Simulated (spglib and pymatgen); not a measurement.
Space group Fm-3m (No. 225); a = b = c = 7.9302 Å, α = β = γ = 90.00°

| atom | site | symmetry | x | y | z |
|---|---|---|---|---|---|
| Sr | 8c | -43m | 0.2500 | 0.2500 | 0.2500 |
| Cr | 4b | m-3m | 0.5000 | 0.5000 | 0.5000 |
| Re | 4a | m-3m | 0.0000 | 0.0000 | 0.0000 |
| O | 24e | 4m.m | 0.0000 | 0.0000 | 0.2486 |

Compute the powder pattern for Cu Kα radiation (λ = 1.54184 Å).

Simulated powder pattern, Cu Kα, λ = 1.54184 Å (kinematic, ideal powder, no thermal factors, no anomalous dispersion; the 30 strongest lines at most, above 1 %, up to 2θ = 90°):

```
2θ (°)  I/Imax (%)          hkl
------  ----------  -----------
19.39           26        (111)
22.42          8.1        (200)
31.92          100        (220)
37.62           16        (311)
45.77           32        (400)
50.14          7.2        (331)
51.54          3.1        (420)
56.88           40        (422)
60.68          5.8  (511)+(333)
66.72           19        (440)
70.22          5.9        (531)
71.36          1.4  (442)+(600)
75.88           17        (620)
79.21          2.2        (533)
84.68          6.6        (444)
87.93          3.5  (551)+(711)
```

Coordinates from mp-1205958 of the Materials Project (computed, not measured). Worked out with spglib and pymatgen to 0.01 Å.
